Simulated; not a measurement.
Rows from a G0W0 calculation on CsKLiScI6 (double perovskite-derived) (F-43m) (G0W0 on PBEsol, plane waves, PAW; 2×2×2 mesh, 1065 empty bands, screening to 120 eV), in eV. Spin-orbit coupling is left out.

| row | k | band | start | Σx | Σc at the solution | Vxc |
| --- | --- | --- | --- | --- | --- | --- |
| A | Γ | c1 | 7.331 | -9.194 | -6.097 | -16.329 |
| B | Γ | v1 | 5.377 | -17.878 | 1.772 | -15.144 |

Question: Give the quasiparticle energies and the shift of each level.

The quasiparticle equation reads E = start + Σx + Σc(E) − Vxc.

| row | E (eV) | shift (eV) |
| --- | --- | --- |
| A | 8.369 | +1.038 |
| B | 4.415 | −0.962 |

Limits: not at the basis limit; no spin-orbit coupling; coarse k mesh.

The run (G0W0, PBEsol, CsKLiScI6, 10 atoms, k-mesh 2×2×2, cutoff 420 eV, 1065 empty bands, screening cutoff 120 eV, contour deformation) took 5 min on 4 threads of Arm Neoverse V1, shared host.

[Runs of the session that timed out or met a known fault of the program may be left out.]

[Cells called generated may have been cut or substituted from an entry of the Crystallography Open Database or the Materials Project.]

[Hosts, paths, dates, database ids (printed as entryN), source tags and the programs' standing remarks are cut or masked in the printed files.]
